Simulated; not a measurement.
Input and output of a self-consistent single point for MnS (R3m, 4 atoms in the cell) (unnamed code).

Method of the run: PBE (plane waves, PAW; the unnamed code).

```
CELL_PARAMETERS angstrom
      5.24610     2.62305     2.62305
      2.62305     5.24610     2.62305
      2.62305     2.62305     5.24610
ATOMIC_POSITIONS crystal
  Mn 0.00275 0.00275 0.00275
  Mn 0.50000 0.50000 0.50000
  S  0.25000 0.25000 0.25000
  S  0.75000 0.75000 0.75000
```
Moments meant for the start (each program seeds them in its own way; μB, in the order of the atoms Mn Mn S S): 5.0 -5.0 0.0 0.0.

Reference input (self-consistent single point, DFT, PBE, plane waves, default PAW files): basis.ecutwfc = 420 eV; kpoints.mp_grid.grid = 8 8 8; hamiltonian.xc = pbe; hamiltonian.pseudopotentials = {kind: paw} (the program's default PAW files); magnetization.spin_polarized = true; scf.occupations.method = fermi_dirac; scf.occupations.width = 0.02 eV. This run's input differs from it in these lines:

Input for the unnamed code:
```diff
@@ -14,3 +14,3 @@
 kpoints:
-  mp_grid: { grid: [8, 8, 8] }
+  mp_grid: { grid: [7, 7, 7] }
 hamiltonian:
```

The program printed (abridged):

```
SCF iter   1: F=—  HF=-9603.761948 eV  |F-HF|=—  |Δ(HF+E_count)|=         —  Δρ=4.44e-2 (↑4.44e-2 ↓4.44e-2)  dr2=4.28e0  dr2_m=9.26e-2  M=0.000 μB ∫|m|=8.969 μB  β_m=0.30  ethr=3.10e-3  ⟨swp⟩=4.1  Hψ=10510  notcnv=0
Mixer restart at iter 1: flushing history
all-band conjugate gradients solve this SCF's bands
preconditioner: auto → Resta (q_TF=auto, 2.493 Å⁻¹)
   [... lines left out ...]
SCF iter   9: F=—  HF=-9603.881061 eV  |F-HF|=—  |Δ(HF+E_count)|=   2.49e-7  Δρ=3.56e-6 (↑3.56e-6 ↓2.56e-6)  dr2=1.27e-8  dr2_m=1.53e-9  M=0.000 μB ∫|m|=8.965 μB  β_m=0.87  ethr=2.82e-9  ⟨swp⟩=2.3  Hψ=4325  notcnv=0  defer=398
SCF iter  10: F=-9603.881061 eV  HF=-9603.881061 eV  |F-HF|=1.35e-9  |Δ(HF+E_count)|=   3.27e-8  Δρ=1.20e-6 (↑1.15e-6 ↓1.20e-6)  dr2=3.93e-9  dr2_m=5.86e-11  M=0.000 μB ∫|m|=8.965 μB  ethr=3.03e-11  ⟨swp⟩=7.3  Hψ=12850  notcnv=0
SCF 1 converged in 10 iterations: F = -9603.881061 eV  dr2 = 3.93e-9
Magnetization: 0.0000 μB (21.0000 up, 21.0000 down)
Absolute magnetization: 8.9672 μB (∫|ρ↑−ρ↓|, with the PAW one-centre terms)
Spin contamination: 4.6967 ħ² per cell (⟨S²⟩ above its minimum at these occupations)
Per-site moments (μB) at R_I (Å): [(4.174839164074089, 1.0702341753762807), (-4.188406991074175, 1.082008125), (-0.003715612340086069, 1.082008125), (0.003872363055751209, 1.0702341753762807)]
Free energy (F): -9603.881061 eV
Internal energy: -9603.881061 eV  (E = F + TS)
E sigma→0 (E₀):  -9603.881061 eV
Fermi energy:    9.987217 eV
--- Forces (eV/Å), atoms counted from 1 ---
  atom   1  Mn    -0.11435643    -0.11435643    -0.11435643
  atom   2  Mn     0.05557117     0.05557117     0.05557117
  atom   3  S      0.02663283     0.02663283     0.02663283
  atom   4  S      0.03214921     0.03214921     0.03214921
--- Stress (GPa, compression-positive) ---
       -4.476843      -0.237654      -0.237654
       -0.237654      -4.476843      -0.237654
       -0.237654      -0.237654      -4.476843
  P = ⅓ Tr σ = -4.4768 GPa (-44.768 kbar)
  The stress holds the Pulay correction. Without it, at fixed plane waves, as pw.x and ABINIT print it: P = -4.5144 GPa
```

The run converged in 10 iterations. Against the reference run the free energy is nearly the same (within 1 meV/atom), the pressure stays at -4.48 GPa, the largest force stays at 0.198 eV/Å and the gap on the mesh goes from 0.943 to 1.002 eV.

The starting cell has typed, rounded lattice constants, without a prior relaxation at this level. Its lattice was rescaled by up to half a per cent. One atom was moved a little off its site on purpose. The magnetic order is the one reached from the typed start; others were not searched systematically. With a pressure of about -4 GPa the cell is away from its equilibrium volume at this level. The unnamed code's pressure includes its estimate of the finite-basis (Pulay) stress. Another mesh or the band path of this cell gives a smaller gap, so this value is not converged in the mesh.
